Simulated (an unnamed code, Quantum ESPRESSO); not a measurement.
## YbMg₂Bi₂ (P1, 5 atoms in the cell) computed with different codes at matched settings

Self-consistent single point.

```
Yb(MgBi)2
1.0
    4.78954     0.00000     0.00000
   -2.39477     4.14786     0.00000
    0.00000     0.00000     7.70025
Yb Mg Bi
1 2 2
Direct
  0.00149   0.00825   0.99994
  0.64574   0.31437   0.37502
  0.34476   0.66773   0.61323
  0.66431   0.33540   0.77587
  0.34369   0.67425   0.23594
```

Shared settings, as the unnamed code writes them: kpoints.mp_grid.grid = 3 3 2; scf.occupations.method = fermi_dirac; scf.occupations.width = 0.02 eV. Potentials and cutoffs stand in the table.

```tsv
code	model	pressure (GPa)	largest force (eV/Å)	cutoff
Quantum ESPRESSO	PBEsol, SSSP 1.1.2 efficiency (PBE) pseudopotentials	-1.49	0.561	50 Ry
unnamed code	PBEsol, PAW files made with PBE	-1.26	0.555	default
```

Size of the force on each atom (eV/Å): Sizes of forces hide their directions.

| code | Yb1 | Mg2 | Mg3 | Bi4 | Bi5 |
|---|---|---|---|---|---|
| Quantum ESPRESSO | 0.048 | 0.399 | 0.561 | 0.310 | 0.418 |
| unnamed code | 0.050 | 0.398 | 0.555 | 0.338 | 0.406 |

On the unnamed code's run: spin-orbit coupling is off. Spin polarisation is off.

The spread over the programs that give each value: pressure within 0.23 GPa; largest force within 0.006 eV/Å.

The unnamed code's pressure is given at a fixed set of plane waves, as the other plane-wave codes print theirs.

On the base mesh (4 4 2) the same programs gave: the unnamed code pressure -1.59 GPa; Quantum ESPRESSO pressure -1.81 GPa.

The values differ from the base mesh's, so the mesh still matters here: the table compares the programs at equal settings.

The starting cell comes from a database of computed structures (which also holds hypothetical and non-ambient phases and stackings), without a prior relaxation at this level. Its atoms were displaced at random from the sites of space group no. 164.

Left out of this page: CP2K (unsound by tests on forces, stress, charge or solver warnings).

Keys are those of the unnamed code.
